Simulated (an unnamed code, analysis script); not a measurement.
# Easy axis and orbital moments of Ba2CoWO6, part 2 of 2

Wanted: the easy axis, the anisotropy energy and the orbital moments of Ba2CoWO6, with the cost of each level.

unnamed code; PBE with U = 3.5 eV on Co d, PAW set soft_2.

So far. Step 2 (Starting state): The run ends ferromagnetic, with a net moment of 3 μB a cell. With one Co atom carrying the moment, parallel order of its images is forced by the cell, not found.

## Step 3: Moments along [001], mesh 2×2×2

Level of this step: unnamed-code DFT on spinors with self-consistent spin-orbit coupling, moments typed along an axis; PBE+U, PAW default (unnamed code).

Spin–orbit coupling ties the moments to the lattice. One self-consistent run is made for each direction, alike in all else, and the energies are subtracted.

Input file input.yaml:

```yaml
crystal:
  lattice:
    - [-2.9119557549, 2.9163781909, 4.1103831937]
    - [2.9119557549, -2.9163781909, 4.1103831937]
    - [2.9119557549, 2.9163781909, -4.1103831937]
  atoms:
    - { symbol: Ba, position: [0.7505065, 0.7505065, 0.0] }
    - { symbol: Ba, position: [0.2494935, 0.2494935, 0.0] }
    - { symbol: Co, position: [0.0, 0.5, 0.5], spin: 2.62, spin_axis: [0.0, 0.0, 1.0] }
    - { symbol: W, position: [0.5, 0.0, 0.5] }
    - { symbol: O, position: [0.26112175, 0.76112175, 0.5] }
    - { symbol: O, position: [0.7379745, 0.23798, 0.9759545] }
    - { symbol: O, position: [0.2620255, 0.23798, 0.5000055] }
    - { symbol: O, position: [0.7379745, 0.76202, 0.4999945] }
    - { symbol: O, position: [0.2620255, 0.76202, 0.0240455] }
    - { symbol: O, position: [0.73887825, 0.23887825, 0.5] }
kpoints:
  mp_grid: { grid: [2, 2, 2] }
hamiltonian:
  xc: pbe
  hubbard: { sites: [{ species: Co, l: d, u_eff: 3.5 }] }
scf:
  occupations: { method: fermi_dirac, width: 0.05 }
  max_iter: 120
  convergence: { dr2_threshold: 1.0e-08 }
basis:
  ecutwfc: 420.0
magnetization:
  noncollinear: true
  spin_orbit: true
output:
  hubbard: { sites: [{ species: Co, l: d }, { species: W, l: d }] }
```

Started as:

```sh
dft run input.yaml --threads 1 --pin off --max-ram 2048MiB --backend cpu --events-out ev --progress --plain --runs-dir out
```

Numbers of over 12 decimals in the logs are rounded to 6 here.

Output:

```text
[...]
Crystal: 10 atoms, lattice volume = 139.627 Å³
Basis set: ecut = 420 eV, 2733 PW (Γ)
Bands: 108, of which v1, the nominal top of the filled ones, is band 87 counted from 1 (86 counted from 0)
Symmetry: 4 space group operations + 4 with time reversal
[...]
k-points: 5 of 8 (time reversal used)
Projection manifold: j_resolved (fully-relativistic pseudo-atomic orbitals)
[...]
Starting moments: Σ|m| = 2.62 μB on 1 of 10 sites
[...]
SCF iter   1: F=—  HF=-30869.583356 eV  |F-HF|=—  |Δ(HF+E_count)|=         —  Δρ=2.84e-1  dr2=1.31e2  dr2_m=9.92e0  ethr=3.10e-3  |M|=8.61e-2 ∫|m|=4.15e-1 μB  |m|>n=0.0e0 m-floor=0.0e0 τ_xc=1.1e-15 mc-row=0.0e0  β_m=0.30  ⟨swp⟩=8.2  Hψ=3002  notcnv=0  defer=12
[...]
spin=Noncollinear: Kerker preconditioning applied to the charge; magnetization (m_x, m_y, m_z) channels mix plain (no charge-response kernel on spin).
SCF iter   2: F=—  HF=-30859.782406 eV  |F-HF|=—  |Δ(HF+E_count)|=    9.80e0  Δρ=1.25e-1  dr2=2.08e1  dr2_m=2.31e0  ethr=3.10e-3  |M|=2.99e0 ∫|m|=3.09e0 μB  |m|>n=0.0e0 m-floor=0.0e0 τ_xc=5.7e-5 mc-row=0.0e0  β_m=1.00  ⟨swp⟩=4.0  Hψ=1393  notcnv=0  defer=66
[...]
spin=Noncollinear: Resta preconditioning applied to the charge; magnetization (m_x, m_y, m_z) channels mix plain (no charge-response kernel on spin).
SCF iter   3: F=—  HF=-30855.783744 eV  |F-HF|=—  |Δ(HF+E_count)|=    4.00e0  Δρ=5.63e-2  dr2=6.47e0  dr2_m=8.41e-3  ethr=3.10e-3  |M|=2.99e0 ∫|m|=3.09e0 μB  |m|>n=0.0e0 m-floor=0.0e0 τ_xc=7.9e-4 mc-row=0.0e0  β_m=0.30  ⟨swp⟩=4.0  Hψ=1253  notcnv=0  defer=60
[...]
SCF iter  34: F=-30856.277658 eV  HF=-30856.277658 eV  |F-HF|=1.40e-9  |Δ(HF+E_count)|=   4.96e-8  Δρ=2.27e-6  dr2=4.40e-9  dr2_m=2.06e-9  ethr=1.15e-11  |M|=2.99e0 ∫|m|=3.04e0 μB  |m|>n=0.0e0 m-floor=0.0e0 τ_xc=1.5e-2 mc-row=0.0e0  ⟨swp⟩=17.0  Hψ=3085  notcnv=0
at 5 of the mixer's solves, the last at iteration 20, it left a direction of its history that read negative out of its fit and stepped the other way along it
SCF 1 converged in 34 iterations: F = -30856.277658 eV  dr2 = 4.40e-9
[...]
SCF converged after 34 iterations
Magnetization: |M| = 2.9876 μB,  M = (+0.0000, +0.0000, +2.9876) μB
Absolute magnetization: 3.0426 μB (∫|m|, with the PAW one-centre terms)
  site 0: m = (-0.0000, -0.0000, -0.0012) μB, |m| = 0.0012 μB  (R = 1.20 Å)
  site 1: m = (-0.0000, -0.0000, -0.0012) μB, |m| = 0.0012 μB  (R = 1.20 Å)
  site 2: m = (+0.0000, +0.0000, +2.6059) μB, |m| = 2.6059 μB  (R = 0.89 Å)
  site 3: m = (-0.0000, +0.0000, +0.0136) μB, |m| = 0.0136 μB  (R = 0.81 Å)
  site 4: m = (-0.0000, +0.0000, +0.0375) μB, |m| = 0.0375 μB  (R = 0.81 Å)
  site 5: m = (-0.0000, +0.0000, +0.0341) μB, |m| = 0.0341 μB  (R = 0.81 Å)
  site 6: m = (-0.0000, +0.0000, +0.0341) μB, |m| = 0.0341 μB  (R = 0.81 Å)
  site 7: m = (-0.0000, +0.0000, +0.0341) μB, |m| = 0.0341 μB  (R = 0.81 Å)
  site 8: m = (-0.0000, +0.0000, +0.0341) μB, |m| = 0.0341 μB  (R = 0.81 Å)
  site 9: m = (+0.0000, +0.0000, +0.0375) μB, |m| = 0.0375 μB  (R = 0.81 Å)
Free energy (F): -30856.277658 eV
[...]
Internal energy: -30856.277658 eV  (E = F + TS)
E sigma→0 (E₀):  -30856.277658 eV
Fermi energy:    11.151772 eV
[...]
--- Hubbard shell moments (per corrected site; Tr N, ν in electrons; μ in μ_B) ---
  shell 0: Tr N=7.2376  μ_S=(+0.0000, -0.0000, +2.7052)  μ_L=(+0.0000, +0.0000, +0.2132)  μ=(+0.0000, +0.0000, +2.9184)  ν=0.0918 along (-0.000, -0.000, +1.000)
--- Band table (eV; the first three rows and the last of 5) ---
  k-point 0: bands = [... 83 lower, 9.7848, 9.8115, 9.8205, 9.8246, 12.0637, 12.9224, 12.9885, 13.0633, ... 17 higher]
  k-point 1: bands = [... 83 lower, 9.5532, 9.7191, 9.7691, 9.9958, 12.3814, 12.7492, 13.4350, 13.4497, ... 17 higher]
  k-point 2: bands = [... 83 lower, 9.4801, 9.8863, 10.0805, 10.1578, 12.9516, 12.9648, 13.0342, 13.0656, ... 17 higher]
  k-point 4: bands = [... 83 lower, 9.4258, 9.7407, 9.7759, 10.0236, 12.7856, 12.7948, 13.1723, 13.4436, ... 17 higher]
Occupation matrices written to <dir>
--- Occupation matrices: 2 shells (run DFT+U table (all-electron-ortho-atomic); ε = 6.51e-3) ---
  Co2 d_3D: site group D2h (mmm)
  Co2 d_3D spinor Tr n = 7.2376  λ = 0.051 0.116 0.122 0.985 0.987 0.994 0.995 0.995 0.995 0.997  [yz 0.99 (T2g 1.00) E1/2g(1.00) | 2× xy 0.50 (Eg 0.95) E1/2g(1.00) | 2× xz 0.50 (T2g 0.95) E1/2g(1.00) | 5× yz 0.20 (T2g 0.60) E1/2g(1.00)]
  W3 d_5D: site group D2h (mmm)
  W3 d_5D spinor Tr n = 3.8386  λ = 0.361 0.362 0.371 0.374 0.375 0.377 0.400 0.404 0.407 0.409  [2× yz 0.45 (T2g 0.99) E1/2g(1.00) | 4× xy 0.23 (T2g 0.54) E1/2g(1.00) | 4× z2 0.28 (Eg 0.54) E1/2g(1.00)]
  Tr n, λ and their labels are of the run-group-symmetrised matrices; stabiliser: 8 of 16 elements of G0×{1,Θ} (closed), max defect 1.1e-15 at τ = 1.4e-3
```

Elapsed: 2.5 min, on 1 thread of Arm Neoverse V1, shared host; peak memory 0.95 GiB.

It ends ferromagnetic, with 2.61 μB on the largest site. The orbital moment of Co no. 3 has a size of 0.21 μB.

Orbital moment of the d or f shell by atom:

```
atom  x (μB)  y (μB)  z (μB)   size
 Co3   0.000   0.000   0.213  0.213
  W4   0.000   0.000   0.001  0.001
```

## Step 4: Moments along [100], mesh 2×2×2

input.yaml: that of step 3 with these lines changed.

```diff
@@ -8,3 +8,3 @@
     - { symbol: Ba, position: [0.2494935, 0.2494935, 0.0] }
-    - { symbol: Co, position: [0.0, 0.5, 0.5], spin: 2.62, spin_axis: [0.0, 0.0, 1.0] }
+    - { symbol: Co, position: [0.0, 0.5, 0.5], spin: 2.62, spin_axis: [1.0, 0.0, 0.0] }
     - { symbol: W, position: [0.5, 0.0, 0.5] }
```

Output:

```text
[...]
Crystal: 10 atoms, lattice volume = 139.627 Å³
Basis set: ecut = 420 eV, 2733 PW (Γ)
Bands: 108, of which v1, the nominal top of the filled ones, is band 87 counted from 1 (86 counted from 0)
Symmetry: 4 space group operations + 4 with time reversal
[...]
k-points: 5 of 8 (time reversal used)
Projection manifold: j_resolved (fully-relativistic pseudo-atomic orbitals)
[...]
k-point 2: bands = [... 83 lower, 9.4795, 9.8884, 10.0604, 10.1760, 12.9528, 12.9640, 13.0304, 13.0621, ... 17 higher]
  k-point 4: bands = [... 83 lower, 9.4232, 9.7404, 9.7754, 10.0246, 12.7847, 12.7866, 13.1778, 13.4556, ... 17 higher]
Occupation matrices written to <dir>
[...]
Co2 d_3D: site group D2h (mmm)
[...]
W3 d_5D: site group D2h (mmm)
[...]
[key lines of the parts left out:]
SCF converged after 28 iterations
Magnetization: |M| = 2.9915 μB,  M = (+2.9915, -0.0000, -0.0000) μB
Free energy (F): -30856.276250 eV
Fermi energy:    11.149287 eV
```

Wall time 2 min (1 thread); peak memory 0.95 GiB.

It ends ferromagnetic, with 2.61 μB on the largest site, 1.41 meV from the first direction. The orbital moment of Co no. 3 has a size of 0.23 μB.

For the largest orbital moment of the d or f shell, step 3 gave 0.213 μB; this run, with direction [100], gives 0.226 μB (+6 %).

## Step 5: Moments along [010], mesh 2×2×2

input.yaml: that of step 4 with these lines changed.

```diff
@@ -8,3 +8,3 @@
     - { symbol: Ba, position: [0.2494935, 0.2494935, 0.0] }
-    - { symbol: Co, position: [0.0, 0.5, 0.5], spin: 2.62, spin_axis: [1.0, 0.0, 0.0] }
+    - { symbol: Co, position: [0.0, 0.5, 0.5], spin: 2.62, spin_axis: [0.0, 1.0, 0.0] }
     - { symbol: W, position: [0.5, 0.0, 0.5] }
```

Output:

```text
[...]
Crystal: 10 atoms, lattice volume = 139.627 Å³
Basis set: ecut = 420 eV, 2733 PW (Γ)
Bands: 108, of which v1, the nominal top of the filled ones, is band 87 counted from 1 (86 counted from 0)
Symmetry: 4 space group operations + 4 with time reversal
[...]
k-points: 5 of 8 (time reversal used)
Projection manifold: j_resolved (fully-relativistic pseudo-atomic orbitals)
[...]
W3 d_5D: site group D2h (mmm)
  W3 d_5D spinor Tr n = 3.8385  λ = 0.361 0.362 0.371 0.372 0.376 0.378 0.400 0.401 0.408 0.409  [2× xz 0.46 (T2g 1.00) E1/2g(1.00) | 4× xy 0.24 (T2g 0.55) E1/2g(1.00) | 2× z2 0.26 (T2g 0.51) E1/2g(1.00) | 2× z2 0.30 (Eg 0.59) E1/2g(1.00)]
[...]
[key lines of the parts left out:]
SCF converged after 29 iterations
Magnetization: |M| = 2.9915 μB,  M = (-0.0000, +2.9915, +0.0000) μB
Free energy (F): -30856.275203 eV
Fermi energy:    11.149334 eV
```

Elapsed: 2.1 min, on 1 thread; peak memory 0.95 GiB.

It ends ferromagnetic, with 2.61 μB on the largest site, 2.45 meV from the first direction. The orbital moment of Co no. 3 has a size of 0.23 μB.

For the largest orbital moment of the d or f shell, step 3 gave 0.213 μB; this run, with direction [010], gives 0.227 μB (+7 %).

## Step 6: Moments along [001], mesh 3×3×3

The anisotropy is a small difference of large sums over k, so the mesh is changed to 3×3×3.

input.yaml: that of step 5 with these lines changed.

```diff
@@ -8,3 +8,3 @@
     - { symbol: Ba, position: [0.2494935, 0.2494935, 0.0] }
-    - { symbol: Co, position: [0.0, 0.5, 0.5], spin: 2.62, spin_axis: [0.0, 1.0, 0.0] }
+    - { symbol: Co, position: [0.0, 0.5, 0.5], spin: 2.62, spin_axis: [0.0, 0.0, 1.0] }
     - { symbol: W, position: [0.5, 0.0, 0.5] }
@@ -17,3 +17,3 @@
 kpoints:
-  mp_grid: { grid: [2, 2, 2] }
+  mp_grid: { grid: [3, 3, 3] }
 hamiltonian:
```

Output:

```text
[...]
Crystal: 10 atoms, lattice volume = 139.627 Å³
Basis set: ecut = 420 eV, 2733 PW (Γ)
Bands: 108, of which v1, the nominal top of the filled ones, is band 87 counted from 1 (86 counted from 0)
Symmetry: 4 space group operations + 4 with time reversal
[...]
k-points: 8 of 27 (time reversal used)
Projection manifold: j_resolved (fully-relativistic pseudo-atomic orbitals)
[...]
Occupation matrices written to <dir>
[...]
Co2 d_3D: site group D2h (mmm)
  Co2 d_3D spinor Tr n = 7.2369  λ = 0.052 0.115 0.120 0.986 0.987 0.994 0.994 0.995 0.995 0.997  [yz 0.99 (T2g 1.00) E1/2g(1.00) | xy 0.92 (Eg 0.99) E1/2g(1.00) | z2 0.85 (Eg 0.92) E1/2g(1.00) | 2× xz 0.50 (T2g 0.95) E1/2g(1.00) | 5× xz 0.20 (T2g 0.60) E1/2g(1.00)]
  W3 d_5D: site group D2h (mmm)
[...]
[key lines of the parts left out:]
SCF converged after 35 iterations
Magnetization: |M| = 2.9879 μB,  M = (+0.0000, +0.0000, +2.9879) μB
Free energy (F): -30856.471001 eV
Fermi energy:    11.089506 eV
```

The job ended after 3.7 min (1 thread; peak memory 1 GiB).

It ends ferromagnetic, with 2.61 μB on the largest site. The orbital moment of Co no. 3 has a size of 0.21 μB.

The spin–orbit runs not shown (2) differ from those above in the direction alone.

## Step 7: Another try

A test of how the program answers to a changed input.

input.yaml: that of step 6 with these lines changed.

```diff
@@ -17,3 +17,3 @@
 kpoints:
-  mp_grid: { grid: [3, 3, 3] }
+  mp_grid: { grid: [2, 2, 2] }
 hamiltonian:
@@ -23,3 +23,3 @@
   occupations: { method: fermi_dirac, width: 0.05 }
-  max_iter: 120
+  max_iter: 60
   convergence: { dr2_threshold: 1.0e-08 }
@@ -30,2 +30,3 @@
   spin_orbit: true
+  spin_locking: { lambda: 2.0 }
 output:
```

Started as:

```sh
dft run input.yaml --threads 2 --pin off --max-ram 4096MiB --backend cpu --events-out ev --progress --plain --runs-dir out
```

Output:

```text
Error: inconsistent input (magnetization.spin_locking): present but nothing to lock — set lock_magnetization (soft|hard), lock_spins: true, or lock_directions: true
```

Run time: 0.02 s. Hardware: 2 threads; peak memory 0.032 GiB.

The run ended with an error.

The program's message: “Error: inconsistent input (magnetization.spin_locking): present but nothing to lock — set lock_magnetization (soft|hard), lock_spins: true, or lock_directions: true”

The change that led to it: magnetization = {"spin_locking": {"lambda": 2.0}}.

## Step 8: Side runs that gave no result

| changed | outcome |
| --- | --- |
| kpoints.KSPACING | refused or stopped by the program |

## Step 9: Analysis

Directions (Cartesian, up to a sign that does not matter): [001] = (0, 0, 1); [100] = (1, 0, 0); [010] = (0, 1, 0).

Energies by direction:

| method | basis | mesh | smearing (eV) | E [001] (meV/cell) | E [100] (meV/cell) | E [010] (meV/cell) | cost of the runs that converged (core minutes) |
| --- | --- | --- | --- | --- | --- | --- | --- |
| self-consistent | PAW | 2x2x2 | 0.05 | 0 | 1.408 | 2.455 | 6.574 |
| self-consistent | PAW | 3x3x3 | 0.05 | 0 | 1.332 | 2.365 | 9.855 |

Atoms are numbered from 1 in the order of the input (the log counts from 0); those that repeat these sizes, with either sign, are left out. Spin and orbital moments of the d and f shells:

```
         method  basis   mesh  direction      atom  shell spin along it (μB)  orbital moment along it (μB)
self-consistent    PAW  2x2x2      [001]  Co no. 3                     2.705                        0.2132
self-consistent    PAW  2x2x2      [100]  Co no. 3                     2.708                        0.2264
self-consistent    PAW  2x2x2      [010]  Co no. 3                     2.708                        0.2273
self-consistent    PAW  3x3x3      [001]  Co no. 3                     2.706                         0.214
self-consistent    PAW  3x3x3      [100]  Co no. 3                     2.709                         0.227
self-consistent    PAW  3x3x3      [010]  Co no. 3                     2.709                        0.2274
```

## Step 10: Outcome

* easy direction among those tried, spin–orbit part: [001]
* hardest less easiest direction, mesh 3x3x3: 2.37 meV a cell of 10 atoms
* orbital moment of Co no. 3 along its axis, moments [001]: 0.214 μB

**Reading.** The easy direction among those tried is [001], by 2.37 meV a cell against the hardest one tried, on the mesh 3x3x3. The meshes agree on the spin–orbit part's easy direction. E([100]) − E([001]) runs from 1.33 to 1.41 meV over the levels, while their cost spans 6.6 to 9.9 core minutes. On Co no. 3 the orbital moment's part along the typed axis, for moments [001], is parallel to the spin, 7.9 % of it. Under a U each direction can settle in its own orbital filling, and a small difference of fillings would enter these energies unseen. Magnetic dipole terms are not in these energies. Point dipoles of the size of the site spins, for a spherical sample, add under 0.002 meV. All of this holds for the ferromagnetic order, the only one run; whether the real compound orders so, or at all, is not tested, and the easy axis hangs on it.

[Logs and program files are shortened in this print: banners, set-up blocks, solver, clock and traceback lines can be left out without a mark of their own.]

[Logs are printed without paths, hosts, clocks, repeated set-up lines and the standing remarks that a program may print on its own settings, such as how far it seeks lower states.]

[Hosts, paths, dates, database ids (printed as entryN), source tags and the programs' standing remarks are cut or masked in the printed files.]
